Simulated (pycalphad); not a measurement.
Effect of Ta content in Ti-Ta

Source of the numbers: pycalphad with the COST 507 light-alloy database (1999); pressure 1 atm. The database dates from 1999; later assessments differ in places, in temperatures and in the compounds included. Amounts are mole fractions of atoms. Kinetics are ignored, which matters at the lower temperatures.

```csv
alloy,liquidus (K),first solid,solidus (K),phases at 690 K
Ti-1.04Ta (at.%),1955,BCC_A2,1950,HCP_A3 1.00
Ti-4.18Ta (at.%),1994,BCC_A2,1975,"HCP_A3 0.97, BCC_A2 0.03"
Ti-6.27Ta (at.%),2019,BCC_A2,1991,"HCP_A3 0.95, BCC_A2 0.05"
Ti-12.54Ta (at.%),2091,BCC_A2,2038,"HCP_A3 0.87, BCC_A2 0.13"
```

BCC_A2 is bcc; HCP_A3 is hcp.
